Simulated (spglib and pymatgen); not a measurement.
## In(Co11B3)2: one structure

```
CELL_PARAMETERS angstrom
      0.00000     5.25960     5.25960
      5.25960     0.00000     5.25960
      5.25960     5.25960     0.00000
ATOMIC_POSITIONS crystal
  In 0.00000 0.00000 0.00000
  Co 0.75000 0.75000 0.75000
  Co 0.25000 0.25000 0.25000
  Co 0.61893 0.61893 0.14321
  Co 0.38107 0.38107 0.85679
  Co 0.38107 0.85679 0.38107
  Co 0.61893 0.14321 0.61893
  Co 0.61893 0.61893 0.61893
  Co 0.38107 0.38107 0.38107
  Co 0.85679 0.38107 0.38107
  Co 0.14321 0.61893 0.61893
  Co 0.00000 0.00000 0.34616
  Co 0.00000 0.00000 0.65384
  Co 0.34616 0.65384 0.00000
  Co 0.65384 0.34616 0.00000
  Co 0.34616 0.00000 0.00000
  Co 0.65384 0.00000 0.00000
  Co 0.00000 0.34616 0.65384
  Co 0.00000 0.65384 0.34616
  Co 0.00000 0.34616 0.00000
  Co 0.00000 0.65384 0.00000
  Co 0.65384 0.00000 0.34616
  Co 0.34616 0.00000 0.65384
  B  0.72300 0.72300 0.27700
  B  0.27700 0.27700 0.72300
  B  0.27700 0.72300 0.72300
  B  0.72300 0.27700 0.27700
  B  0.72300 0.27700 0.72300
  B  0.27700 0.72300 0.27700
```

Write the same structure as an XYZ file.


```xyz
29
Lattice="0.0000 5.2596 5.2596 5.2596 0.0000 5.2596 5.2596 5.2596 0.0000" Properties=species:S:1:pos:R:3 pbc="T T T"
In     0.0000     0.0000     0.0000
Co     7.8894     7.8894     7.8894
Co     2.6298     2.6298     2.6298
Co     4.0086     4.0086     6.5107
Co     6.5107     6.5107     4.0086
Co     6.5107     4.0086     6.5107
Co     4.0086     6.5107     4.0086
Co     6.5107     6.5107     6.5107
Co     4.0086     4.0086     4.0086
Co     4.0086     6.5107     6.5107
Co     6.5107     4.0086     4.0086
Co     1.8207     1.8207     0.0000
Co     3.4389     3.4389     0.0000
Co     3.4389     1.8207     5.2596
Co     7.0803     8.6985     5.2596
Co     0.0000     1.8207     1.8207
Co     0.0000     3.4389     3.4389
Co     5.2596     3.4389     1.8207
Co     5.2596     7.0803     8.6985
Co     1.8207     0.0000     1.8207
Co     3.4389     0.0000     3.4389
Co     7.0803     5.2596     8.6985
Co     3.4389     5.2596     1.8207
B      5.2596     5.2596     7.6054
B      5.2596     5.2596     2.9138
B      7.6054     5.2596     5.2596
B      2.9138     5.2596     5.2596
B      5.2596     7.6054     5.2596
B      5.2596     2.9138     5.2596
```

The structure is the DFT-relaxed one (GGA, GGA+U or r2SCAN) of Materials Project entry mp-1194097. By spglib and pymatgen, symprec 0.01 Å.
